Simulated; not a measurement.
DFT, PBE, plane waves, the program's default PAW files: diamond-structure Si, atoms displaced (Si512), 512 atoms. Basis and mesh were picked for this test and aren't claimed converged.

Input for the program:
```yaml
crystal:
  lattice:
    - [21.724, 0.0, 0.0]
    - [0.0, 21.724, 0.0]
    - [0.0, 0.0, 21.724]
  atoms:
    - { symbol: Si, position: [0.00031, 0.002072, 0.999079] }
    - { symbol: Si, position: [0.063121, 0.064113, 0.063563] }
    - { symbol: Si, position: [0.002197, 0.123512, 0.126931] }
    - { symbol: Si, position: [0.061224, 0.187225, 0.187148] }
    - { symbol: Si, position: [0.126296, 0.001446, 0.126194] }
    - { symbol: Si, position: [0.189453, 0.05921, 0.18818] }
    - { symbol: Si, position: [0.124655, 0.123548, 0.999259] }
... (502 lines of coordinates left out) ...
    - { symbol: Si, position: [0.938309, 0.813088, 0.935839] }
    - { symbol: Si, position: [0.875329, 0.875547, 0.749904] }
    - { symbol: Si, position: [0.93804, 0.939681, 0.813158] }
kpoints:
  mp_grid: { grid: [1, 1, 1] }
hamiltonian:
  xc: pbe
  pseudopotentials: { kind: paw }
scf:
  occupations: { method: fixed }
output:
  forces: true
```

The program reports k-points after symmetry: 1, bands at the start: 1536, electrons: 2048, plane waves at Γ: 200477, cutoff (eV): 420, FFT grid: 150×150×150, symmetry operations: 1.

Machine: one whole node with four NVIDIA GB200 cards and two Grace (Neoverse V2) sockets of 72 cores, of which 136 in all may be used; each card has its host threads on the socket beside it.

Times are medians of repeated runs, from launch to exit, start-up of the cards included. No other job ran on the node; its own services took about 4 cores, and under one core (or 1.5 %) of those that a run was pinned to. Processes are pinned to neighbouring cores unless said otherwise. The build: release build for Arm (Neoverse V2), with CUDA, one process with threads; another build can shift the numbers. Scratch files lie in a memory file system.

Started as
```bash
OMP_NUM_THREADS=32 DFT_TIMINGS=1 dft run --backend cuda --devices 1 --threads 32 --max-ram 600GiB --events-out run.ndjson --runs-dir run.runs --progress --plain run.yaml
```
(1 card, 32 host threads) it takes 3.4 s and 7 SCF iterations (all cycles of the run, searches included).

**Question.** Estimate the wall time with 1 card, 4 host threads.

**Answer.** About 5.1 s (3 runs within 2 %): 1.5× as long. The largest move is in set-up and steps outside the phases: 0.69 s to 2.2 s. Change in the result: energy equal as printed, forces (largest component) equal as printed.
